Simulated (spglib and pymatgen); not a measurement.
Data:

```
CELL_PARAMETERS angstrom
      7.31966     0.00000     0.00000
      0.00000     7.31966     0.00000
      0.00000     0.00000     4.18758
ATOMIC_POSITIONS crystal
  La 0.68377 0.18377 0.00000
  La 0.31623 0.81623 0.00000
  La 0.81623 0.68377 0.00000
  La 0.18377 0.31623 0.00000
  B  0.46122 0.32712 0.50000
  B  0.53878 0.67288 0.50000
  B  0.67288 0.46122 0.50000
  B  0.32712 0.53878 0.50000
  B  0.96122 0.17288 0.50000
  B  0.03878 0.82712 0.50000
  B  0.17288 0.03878 0.50000
  B  0.82712 0.96122 0.50000
  B  0.00000 0.00000 0.20640
  B  0.00000 0.00000 0.79360
  B  0.50000 0.50000 0.79360
  B  0.50000 0.50000 0.20640
  B  0.08881 0.58881 0.50000
  B  0.91119 0.41119 0.50000
  B  0.41119 0.08881 0.50000
  B  0.58881 0.91119 0.50000
```

**Question.** Find the space group, the conventional cell and the occupied Wyckoff positions.

**Answer.** Tetragonal, point group 4/mmm, Pearson symbol tP20; the primitive cell holds 20 atoms. Sites, in one of the equivalent choices of origin:

Space group P4/mbm (No. 127); a = b = 7.3197 Å, c = 4.1876 Å, α = β = γ = 90.00°

| atom | site | symmetry | x | y | z |
|---|---|---|---|---|---|
| La | 4g | m.2m | 0.1838 | 0.3162 | 0.0000 |
| B | 8j | m.. | 0.1729 | 0.0388 | 0.5000 |
| B | 4e | 4.. | 0.0000 | 0.0000 | 0.2064 |
| B | 4h | m.2m | 0.4112 | 0.0888 | 0.5000 |

The structure is the DFT-relaxed one (GGA, GGA+U or r2SCAN) of Materials Project entry mp-7283. Worked out with spglib and pymatgen to 0.01 Å.
